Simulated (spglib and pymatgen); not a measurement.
```cif
data_Ba8Mg4O24W4
_chemical_formula_sum 'Ba8 Mg4 W4 O24'
_space_group_name_H-M_alt 'Fm-3m'
_space_group_IT_number 225
_space_group_name_Hall '-F 4 2 3'
_cell_length_a 8.23636
_cell_length_b 8.23636
_cell_length_c 8.23636
_cell_angle_alpha 90.000
_cell_angle_beta 90.000
_cell_angle_gamma 90.000
loop_
_atom_site_label
_atom_site_type_symbol
_atom_site_symmetry_multiplicity
_atom_site_Wyckoff_symbol
_atom_site_fract_x
_atom_site_fract_y
_atom_site_fract_z
_atom_site_occupancy
Ba1 Ba 8 c 0.25000 0.25000 0.25000 1
Mg1 Mg 4 b 0.50000 0.50000 0.50000 1
W1 W 4 a 0.00000 0.00000 0.00000 1
O1 O 24 e 0.00000 0.00000 0.23868 1
```

How many optical modes are there at Γ, of which symmetry, and which show in IR and Raman spectra?

Point group m-3m, 10 atoms in the primitive cell, 30 modes. Γ = A1g + Eg + T1g + 2T2g + 5T1u + T2u. Acoustic: T1u. IR active: 4T1u. Raman active: A1g + Eg + 2T2g. Silent: T1g + T2u. (Labels as in phonopy's character tables, standard setting.)

Structure: Materials Project mp-18986, relaxed with DFT. Worked out with spglib and pymatgen to 0.01 Å.
